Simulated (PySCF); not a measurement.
Gas-phase reaction: AlH3 + 2 Cl → AlHCl2 + H2

Energies from PySCF, thermal terms from the rigid-rotor harmonic-oscillator model, ideal gas at 1 bar. † marks an energy on the PBE0/def2-TZVP geometry and frequencies; other levels use their own. CCSD(T) freezes the core. Open shells (unrestricted): Cl (multiplicity 2, electronic degeneracy 6); the rest are closed-shell singlets. Spin-orbit splitting is ignored; it lowers the true energy and changes the entropy of Cl. B3LYP is the form with VWN-RPA correlation. AlH3, AlHCl2: computed as isolated molecules; such fragments, hydroxides, amides, oligomers or adducts are transient or little studied in the gas. CCSD(T) isn't extrapolated to the basis-set limit; its ΔH°(298 K) is -670.4 kJ in def2-SVP and -709.0 kJ in def2-TZVPP. The harmonic model lacks anharmonicity and excited electronic states, which grow with temperature; levels with a mode under 35 cm⁻¹ are left out.

```json
[
 {"level": "B3LYP/def2-TZVP†", "ΔE electronic, kJ": "-702", "ΔH°(298 K), kJ": "-699", "ΔS°(298 K), J/K": "-125", "ΔG°(1000 K), kJ": "-576"},
 {"level": "CCSD(T)/def2-SVP†", "ΔE electronic, kJ": "-674", "ΔH°(298 K), kJ": "-670", "ΔS°(298 K), J/K": "-125", "ΔG°(1000 K), kJ": "-547"},
 {"level": "CCSD(T)/def2-TZVPP†", "ΔE electronic, kJ": "-712", "ΔH°(298 K), kJ": "-709", "ΔS°(298 K), J/K": "-125", "ΔG°(1000 K), kJ": "-586"},
 {"level": "PBE/def2-TZVP†", "ΔE electronic, kJ": "-739", "ΔH°(298 K), kJ": "-735", "ΔS°(298 K), J/K": "-125", "ΔG°(1000 K), kJ": "-612"},
 {"level": "PBE0/def2-QZVP†", "ΔE electronic, kJ": "-728", "ΔH°(298 K), kJ": "-725", "ΔS°(298 K), J/K": "-125", "ΔG°(1000 K), kJ": "-602"},
 {"level": "PBE0/def2-TZVP", "ΔE electronic, kJ": "-728", "ΔH°(298 K), kJ": "-724", "ΔS°(298 K), J/K": "-125", "ΔG°(1000 K), kJ": "-601"}
]
```
ΔH° is lowest at PBE/def2-TZVP† and highest at CCSD(T)/def2-SVP†. No reference value is set beside these.
